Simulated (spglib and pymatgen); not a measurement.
# BaSrSi4: one structure

An unreduced description of a crystal follows.

```yaml
crystal:
  lattice:
    - [9.36874, 0.00000, -6.67072]
    - [0.00000, 0.00000, -6.67072]
    - [4.68437, 4.73778, 0.00000]
  atoms:
    - { symbol: Ba, position: [0.40150, 0.20913, 0.10342] }
    - { symbol: Ba, position: [0.15052, 0.96011, 0.60538] }
    - { symbol: Si, position: [0.69806, 0.20947, 0.10862] }
    - { symbol: Si, position: [0.35843, 0.71132, 0.93496] }
    - { symbol: Si, position: [0.85396, 0.55357, 0.60018] }
    - { symbol: Si, position: [0.45228, 0.36145, 0.60018] }
    - { symbol: Si, position: [0.09974, 0.21399, 0.10862] }
    - { symbol: Si, position: [0.61303, 0.53848, 0.93496] }
    - { symbol: Si, position: [0.19359, 0.37616, 0.77384] }
    - { symbol: Si, position: [0.93899, 0.71252, 0.77384] }
    - { symbol: Sr, position: [0.90046, 0.96017, 0.35440] }
    - { symbol: Sr, position: [0.65156, 0.70907, 0.35440] }
```

**Question.** Determine the space group and list the independent atoms.

**Answer.** Orthorhombic, point group 222, Pearson symbol oS24; the primitive cell holds 12 atoms. Sites, in one of the equivalent choices of origin:

Space group C222₁ (No. 20); a = 9.369 Å, b = 9.476 Å, c = 6.671 Å, α = 90.00°, β = 90.00°, γ = 90.00°

```json
[
 {"atom": "Ba", "site": "4b", "symmetry": ".2.", "x": "0.0000", "y": "0.1255", "z": "0.2500"},
 {"atom": "Sr", "site": "4a", "symmetry": "2..", "x": "0.3756", "y": "0.0000", "z": "0.0000"},
 {"atom": "Si", "site": "8c", "symmetry": "1", "x": "0.2008", "y": "0.3771", "z": "0.0469"},
 {"atom": "Si", "site": "8c", "symmetry": "1", "x": "0.3727", "y": "0.2903", "z": "0.2909"}
]
```

Coordinates from mp-1227347 of the Materials Project (computed, not measured). Analysis: spglib and pymatgen, 0.01 Å.
